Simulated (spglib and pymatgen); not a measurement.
Film: DyGa5Co, P4/mmm (No. 123), a = b = 4.1723 Å, c = 6.7563 Å, α = β = γ = 90.00°.

Substrate: ZnO, P6₃mc (No. 186), a = b = 3.2373 Å, c = 5.2221 Å, α = β = 90.00°, γ = 120.00°; face (001).

Problem. Find a small coincidence cell for low-index faces of DyGa5Co on ZnO (001), and its misfit.

Solution. One answer among several that fit: lattice matching after Zur and McGill, cells up to 250 Å², about 3 % in length and 1 % in angle, strain as put on the film; geometry alone, chemistry at the interface ignored.

| film face | film meshes | substrate meshes | area (Å²) | side 1 (Å) | side 2 (Å) | angle (°) | strain 1 (%) | strain 2 (%) |
|---|---|---|---|---|---|---|---|---|
| (001) | 14 | 27 | 245.1 | 11.67 | 21.23 | 81.5 | -1.1 | +1.8 |
| (100) | none | – | – | – | – | – | – | – |
| (110) | 6 | 26 | 236.0 | 11.67 | 20.22 | 90.0 | -1.1 | -0.3 |
| (101) | 4 | 15 | 136.1 | 11.67 | 11.67 | 87.8 | +1.3 | +1.3 |

ZnO: Structure: Materials Project mp-2133, relaxed with DFT.

The structure is the DFT-relaxed one (GGA, GGA+U or r2SCAN) of Materials Project entry mp-1078003. Analysis: spglib and pymatgen, 0.01 Å.
